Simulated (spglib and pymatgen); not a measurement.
A powder of DyZnPO is trigonal.

Simulated powder pattern, Cu Kα, λ = 1.54184 Å (kinematic, ideal powder, no thermal factors, no anomalous dispersion; the 18 strongest lines at most, above 1 %, up to 2θ = 90°):

| 2θ (°) | I/Imax (%) |
|---|---|
| 8.73 | 27 |
| 26.40 | 14 |
| 26.55 | 24 |
| 28.93 | 100 |
| 30.28 | 73 |
| 33.62 | 34 |
| 35.45 | 33 |
| 35.57 | 20 |
| 39.91 | 34 |
| 42.27 | 14 |
| 46.58 | 72 |
| 54.33 | 13 |
| 55.52 | 23 |
| 55.76 | 16 |
| 56.56 | 13 |
| 58.42 | 13 |
| 59.87 | 41 |
| 75.52 | 13 |

Q: Index the lines and give the lattice centring and cell parameters.

A: Centring R, a = b = 3.8999 Å, c = 30.3827 Å, α = β = 90.00°, γ = 120.00°. Lines: 8.73° (0003), 26.40° (0009), 26.55° (1 0 -1 1), 28.93° (1 0 -1 4), 30.28° (0 1 -1 5), 33.62° (1 0 -1 7), 35.45° (0 0 0 12), 35.57° (0 1 -1 8), 39.91° (1 0 -1 10), 42.27° (0 1 -1 11), 46.58° (1 1 -2 0), 54.33° (1 1 -2 9), 55.52° (1 0 -1 16), 55.76° (0 2 -2 4), 56.56° (2 0 -2 5), 58.42° (0 1 -1 17), 59.87° (1 1 -2 12), 75.52° (2 1 -3 4). The structure behind the pattern has space group R-3m, hexagonal axes (No. 166); the lines alone need not fix it.

The structure is the DFT-relaxed one (GGA, GGA+U or r2SCAN) of Materials Project entry mp-549728. Worked out with spglib and pymatgen to 0.01 Å.
